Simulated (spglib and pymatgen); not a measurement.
LiZr$_{2}$N$_{3}$ in Cmcm

Space group Cmcm (No. 63); a = 11.412 Å, b = 6.609 Å, c = 4.399 Å, α = β = γ = 90.00°

```csv
atom,site,symmetry,x,y,z
Li,4c,m2m,0.0000,0.3675,0.2500
Zr,8g,..m,0.3413,0.3219,0.2500
N,8g,..m,0.1821,0.1486,0.2500
N,4c,m2m,0.0000,0.6862,0.2500
```

Decompose the zone-centre vibrations into irreducible representations and say which are IR or Raman active.

Point group mmm, 12 atoms in the primitive cell, 36 modes. Γ = 6Ag + 6B1g + 2B2g + 4B3g + 2Au + 4B1u + 6B2u + 6B3u. Acoustic: B1u + B2u + B3u. IR active: 3B1u + 5B2u + 5B3u. Raman active: 6Ag + 6B1g + 2B2g + 4B3g. Silent: 2Au. (Labels as in phonopy's character tables, standard setting.)

The structure is the DFT-relaxed one (GGA, GGA+U or r2SCAN) of Materials Project entry mp-1029297. Worked out with spglib and pymatgen to 0.01 Å.
